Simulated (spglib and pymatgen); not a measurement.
La$_{3}$Bi$_{4}$Au$_{3}$: cubic, a = 10.3925 Å, b = 10.3925 Å, c = 10.3925 Å, α = 90.00°, β = 90.00°, γ = 90.00°.

Question: Give the spacings of the planes (131) and (130) and the angle between them.

Answer: d(131) = 3.133 Å, d(130) = 3.286 Å, angle between normals 17.5°; both lie in the zone [-3 1 0].

Question: Compute d for (-2 -1 3) and (-1 1 0) and their interplanar angle.

Answer: d(-2 -1 3) = 2.778 Å, d(-1 1 0) = 7.349 Å, angle between normals 79.1°; both lie in the zone [-1 -1 -1].

Question: Give the spacings of the planes (-1 3 2) and (320) and the angle between them.

Answer: d(-1 3 2) = 2.778 Å, d(320) = 2.882 Å, angle between normals 77.2°; both lie in the zone [-4 6 -11].

Structure: Materials Project mp-1105333, relaxed with DFT. (spglib and pymatgen; tolerance 0.01 Å.)
